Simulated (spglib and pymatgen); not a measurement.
K2Ge2Pb2O7 in P-3

Space group P-3 (No. 147); a = 5.886 Å, b = 5.886 Å, c = 8.109 Å, α = 90.00°, β = 90.00°, γ = 120.00°

```tsv
atom	site	symmetry	x	y	z
K	2d	3..	0.3333	0.6667	0.0796
Ge	2c	3..	0.0000	0.0000	0.2774
Pb	2d	3..	0.6667	0.3333	0.3818
O	6g	1	0.3284	0.1799	0.2090
O	1b	-3..	0.0000	0.0000	0.5000
```

In the conventional cell, repeated periodically, the Pb atom at (0.6667, 0.3333, 0.3818) of the first cell is removed; no atom relaxes.

Task: Which space group has the crystal after this change?

Result: Trigonal, point group 3 (order 3, from 6), Pearson symbol hP12. (No energy is implied.) Sites in one of the equivalent settings:

Space group P3 (No. 143); a = b = 5.886 Å, c = 8.109 Å, α = β = 90.00°, γ = 120.00°

| atom | site | symmetry | x | y | z |
|---|---|---|---|---|---|
| K | 1c | 3.. | 0.6667 | 0.3333 | 0.9204 |
| K | 1b | 3.. | 0.3333 | 0.6667 | 0.0796 |
| Ge | 1a | 3.. | 0.0000 | 0.0000 | 0.2774 |
| Ge | 1a | 3.. | 0.0000 | 0.0000 | 0.7226 |
| Pb | 1b | 3.. | 0.3333 | 0.6667 | 0.6182 |
| O | 3d | 1 | 0.3284 | 0.1799 | 0.2090 |
| O | 3d | 1 | 0.1484 | 0.3284 | 0.7910 |
| O | 1a | 3.. | 0.0000 | 0.0000 | 0.5000 |

The structure is the DFT-relaxed one (GGA, GGA+U or r2SCAN) of Materials Project entry mp-608014. Worked out with spglib and pymatgen to 0.01 Å.
